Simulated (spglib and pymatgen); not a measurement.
## Na₅SiP₃ in P2₁/c

```cif
data_Na20P12Si4
_chemical_formula_sum 'Na20 Si4 P12'
_space_group_name_H-M_alt 'P21/c'
_space_group_IT_number 14
_space_group_name_Hall '-P 2ybc'
_cell_length_a 7.87678
_cell_length_b 7.27468
_cell_length_c 15.16654
_cell_angle_alpha 90.000
_cell_angle_beta 120.737
_cell_angle_gamma 90.000
loop_
_space_group_symop_operation_xyz
  'x, y, z'
  '-x, -y, -z'
  '-x, y+1/2, -z+1/2'
  'x, -y+1/2, z+1/2'
loop_
_atom_site_label
_atom_site_type_symbol
_atom_site_symmetry_multiplicity
_atom_site_Wyckoff_symbol
_atom_site_fract_x
_atom_site_fract_y
_atom_site_fract_z
_atom_site_occupancy
Na1 Na 4 e 0.55490 0.00730 0.24300 1
Na2 Na 4 e 0.08710 0.98420 0.41200 1
Na3 Na 4 e 0.25750 0.47120 0.41860 1
Na4 Na 4 e 0.16240 0.15370 0.24150 1
Na5 Na 4 e 0.15930 0.83670 0.08130 1
Si1 Si 4 e 0.51140 0.36080 0.08370 1
P1 P 4 e 0.24090 0.24130 0.07950 1
P2 P 4 e 0.20200 0.76980 0.27850 1
P3 P 4 e 0.51870 0.17990 0.43460 1
```

Q: Decompose the zone-centre vibrations into irreducible representations and say which are IR or Raman active.

A: Point group 2/m, 36 atoms in the primitive cell, 108 modes. Γ = 27Ag + 27Bg + 27Au + 27Bu. Acoustic: Au + 2Bu. IR active: 26Au + 25Bu. Raman active: 27Ag + 27Bg. Silent: none. (Labels as in phonopy's character tables, standard setting.)

Coordinates from mp-5929 of the Materials Project (computed, not measured). (spglib and pymatgen; tolerance 0.01 Å.)
